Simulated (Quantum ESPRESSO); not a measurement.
```
CELL_PARAMETERS angstrom
      0.00000     4.04272     4.04272
      4.04272     0.00000     4.04272
      4.04272     4.04272     0.00000
ATOMIC_POSITIONS crystal
  Al 0.25000 0.25000 0.25000
  Al 0.00000 0.00000 0.00000
  Tl 0.75000 0.75000 0.75000
  Tl 0.50000 0.50000 0.50000
  O  0.12500 0.12500 0.12500
  O  0.62500 0.12500 0.12500
  O  0.12500 0.12500 0.62500
  O  0.12500 0.62500 0.12500
```
The geometry is a computed Materials Project entry, not a measured one. It is AlTlO2 in Fd-3m; whether this form has been observed was not checked. Stability against distortions was not tested.

A lattice sum over point charges, one formal value an element (Al +3, Tl +1, O -2), with no Sternheimer factor, costs far less than a self-consistent run. Taken along the main axis of each site's self-consistent tensor, it gives:

```json
[
 {"site": "O (atoms 5, 6, 7, 8)", "V along that axis, point charges (a.u.)": "0.251"}
]
```

### Question
How do the values of the PAW reconstruction of the field gradient on a scalar-relativistic PBE ground state (a modified build of Quantum ESPRESSO, JTH datasets) compare?

### Answer
```
site  Vzz, PAW (a.u.)  PAW over point charges
----  ---------------  ----------------------
O               0.217                     0.9
```
  Cores are frozen. Against all-electron runs on small test molecules, this scheme's |Vzz| missed by −2 to +6 % on O.
